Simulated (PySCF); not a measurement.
Gas-phase reaction: GeHCl + 2 HCl = GeCl3 + 3 H

Method: PySCF energies plus ideal-gas RRHO corrections (1 bar). † marks an energy on the PBE0/def2-TZVP geometry and frequencies; other levels use their own. Open shells (unrestricted): GeCl3 (multiplicity 2), H (multiplicity 2); the rest are closed-shell singlets. Ge: all electrons, no relativistic terms. GeHCl, GeCl3: computed as isolated molecules; such fragments, hydroxides, amides, oligomers or adducts are transient or little studied in the gas.

| level | ΔH°(298 K), kJ |
|---|---|
| BLYP/def2-TZVP† | 551 |
| PBE/def2-TZVP† | ? |
| PBE0/def2-QZVP† | 508 |
| PBE0/def2-TZVP | ? |
| LDA/def2-TZVP† | ? |
| ωB97M-V/def2-TZVP† | 531 |

Task: What belongs in the gaps?

Result: 
- PBE/def2-TZVP†, ΔH°(298 K), kJ: 502
- PBE0/def2-TZVP, ΔH°(298 K), kJ: 499
- LDA/def2-TZVP†, ΔH°(298 K), kJ: 546
